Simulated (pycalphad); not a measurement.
Source of the numbers: pycalphad with the COST 507 light-alloy database (1999); pressure 1 atm. These are 1990s assessments: newer ones move some temperatures and phases.

Question: How does the equilibrium phase assembly of Zn-58.81Sn (wt.%) change on cooling from 900 K to 300 K?

Answer: 
```
T (K)       phases above         phases below
-----  -----------------  -------------------
620.0             liquid    hcp (Zn) + liquid
471.7  hcp (Zn) + liquid  bct (Sn) + hcp (Zn)
```
Changes were sought between steps of 25 K, so a narrower field can be missed.
